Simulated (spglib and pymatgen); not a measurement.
Space group P6₃/mmc (No. 194); a = b = 3.909 Å, c = 5.304 Å, α = β = 90.00°, γ = 120.00°

| atom | site | symmetry | x | y | z |
|---|---|---|---|---|---|
| Co | 2a | -3m. | 0.0000 | 0.0000 | 0.0000 |
| Te | 2c | -6m2 | 0.3333 | 0.6667 | 0.2500 |

**Question.** List the strongest reflections for Cu Kα1 radiation (λ = 1.54056 Å).

**Answer.** Simulated powder pattern, Cu Kα1, λ = 1.54056 Å (kinematic, ideal powder, no thermal factors, no anomalous dispersion; the 30 strongest lines at most, above 1 %, up to 2θ = 90°):

```csv
2θ (°),I/Imax (%),hkl
31.32,100,(1 0 -1 1)
33.77,4.4,(0002)
43.31,54,(1 0 -1 2)
46.42,50,(1 1 -2 0)
57.07,18,(2 0 -2 1)
58.62,5.7,(1 1 -2 2)
58.88,16,(1 0 -1 3)
65.35,15,(2 0 -2 2)
71.04,4.4,(0004)
76.52,15,(2 1 -3 1)
78.10,7.1,(2 0 -2 3)
83.89,15,(2 1 -3 2)
86.09,8.0,(3 0 -3 0)
89.18,15,(1 1 -2 4)
```

Structure: Materials Project mp-788, relaxed with DFT. (spglib and pymatgen; tolerance 0.01 Å.)
